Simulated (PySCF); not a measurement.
Gas-phase reaction: 3 CH3CHO (ethanal) + 2 CH3OH → 5 O + 2 C4H10 (isobutane)

Energies from PySCF, thermal terms from the rigid-rotor harmonic-oscillator model, ideal gas at 1 bar. The comparison is the NASA 1993 polynomial table, which mixes measured and estimated data. † marks an energy on the PBE0/def2-TZVP geometry and frequencies; other levels use their own. CCSD(T) freezes the core. 6-31G* has spherical d functions here. Open shells (unrestricted): O (multiplicity 3); the rest are closed-shell singlets. Spin-orbit splitting is ignored; it lowers the true energy and changes the entropy of O. B3LYP is the form with VWN-RPA correlation. CCSD(T) isn't extrapolated to the basis-set limit.

```tsv
level	ΔH°(298 K), kJ
table	1876.3
B3LYP/6-31G*	1820.1
CCSD(T)/def2-SVP†	[?]
M06-2X/def2-TZVP†	1875.8
PBE/def2-SVP	[?]
ωB97X-V/def2-TZVP†	[?]
```

### Question
Fill in the missing entries.

### Answer

- CCSD(T)/def2-SVP†, ΔH°(298 K), kJ: 1665.7
- PBE/def2-SVP, ΔH°(298 K), kJ: 2058.8
- ωB97X-V/def2-TZVP†, ΔH°(298 K), kJ: 1856.9
